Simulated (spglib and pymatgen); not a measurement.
La₂BrClO₂ in P4mm

Space group P4mm (No. 99); a = b = 4.1431 Å, c = 7.3054 Å, α = β = γ = 90.00°

```tsv
atom	site	symmetry	x	y	z
La	1a	4mm	0.0000	0.0000	0.1620
La	1b	4mm	0.5000	0.5000	0.8305
Br	1b	4mm	0.5000	0.5000	0.3709
Cl	1a	4mm	0.0000	0.0000	0.6414
O	2c	2mm.	0.0000	0.5000	0.9976
```

**Question.** List all atoms of the conventional cell.

**Answer.** 6 atoms, in fractional coordinates:

```csv
atom,x,y,z
La,0.0000,0.0000,0.1620
La,0.5000,0.5000,0.8305
Br,0.5000,0.5000,0.3709
Cl,0.0000,0.0000,0.6414
O,0.0000,0.5000,0.9976
O,0.5000,0.0000,0.9976
```

Structure: Materials Project mp-1223223, relaxed with DFT. Analysis: spglib and pymatgen, 0.01 Å.
